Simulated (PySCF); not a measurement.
Gas-phase reaction: SnCl₂ + 2 SnH₃Cl = 3 SnH₂ + 4 Cl

Method: PySCF energies plus ideal-gas RRHO corrections (1 bar). † marks an energy on the PBE0/def2-TZVP geometry and frequencies. CCSD(T) freezes the core. Open shells (unrestricted): Cl (multiplicity 2, electronic degeneracy 6); the rest are closed-shell singlets. Spin-orbit splitting is ignored; it lowers the true energy and changes the entropy of Cl. B3LYP is the form with VWN-RPA correlation. Sn: scalar-relativistic def2 core potential, no spin-orbit coupling. SnH₃Cl, SnH₂: computed as isolated molecules; such fragments, hydroxides, amides, oligomers or adducts are transient or little studied in the gas. CCSD(T) isn't extrapolated to the basis-set limit; its ΔH°(298 K) is 1288.9 kJ in def2-SVP and 1390.7 kJ in def2-TZVPP. The harmonic model lacks anharmonicity and excited electronic states, which grow with temperature; levels with a mode under 35 cm⁻¹ are left out. Soft modes under 120 cm⁻¹ make the harmonic entropy rough for SnCl₂.

ΔH° and ΔS° at 298 K: B3LYP/def2-TZVP† 1357 kJ, 503 J/K; CCSD(T)/def2-TZVPP† 1391 kJ, 503 J/K; HF/def2-TZVP† 1116 kJ, 503 J/K.

### Question
With the heat capacities included, give log10 K (1 bar) at 500, 600, 1800, 2000, 2500 K from B3LYP/def2-TZVP†, CCSD(T)/def2-TZVPP†, HF/def2-TZVP†.

### Answer
```tsv
T (K)	B3LYP/def2-TZVP†	CCSD(T)/def2-TZVPP†	HF/def2-TZVP†
500	-115.4	-118.9	-90.2
600	-91.7	-94.7	-70.7
1800	-13.1	-14.1	-6.1
2000	-9.2	-10.1	-2.9
2500	-2.2	-2.9	2.8
```
